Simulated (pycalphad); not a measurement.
Effect of Cu content in Mg-Zn-Cu

CALPHAD calculation (pycalphad, COST 507 light-alloy database (1999)), 1 atm. The data set is of 1999 and partly superseded. Amounts are mole fractions of atoms.

| alloy | liquidus (K) | first solid | solidus (K) | phases at 430 K |
|---|---|---|---|---|
| Mg-29.32Zn-0.7845Cu (wt.%) | 802 | hcp | 619 | hcp 0.75, MGZN 0.25 |
| Mg-29.17Zn-1.582Cu (wt.%) | 799 | hcp | 627 | hcp 0.74, MGZN 0.26 |
| Mg-29.03Zn-2.352Cu (wt.%) | 796 | hcp | 634 | hcp 0.73, MGZN 0.27 |
| Mg-28.89Zn-3.134Cu (wt.%) | 792 | hcp | 642 | hcp 0.72, MGZN 0.28 |
| Mg-28.34Zn-6.149Cu (wt.%) | 779 | hcp | 655 | hcp 0.75, LAVES_C36 0.21, MGZN 0.04 |

Database names, with the compositions (at.%) that they take in these runs: MGZN: Zn 46-51 Mg 48 Cu 1-6; LAVES_C36: Zn 51-54 Mg 33 Cu 12-16.
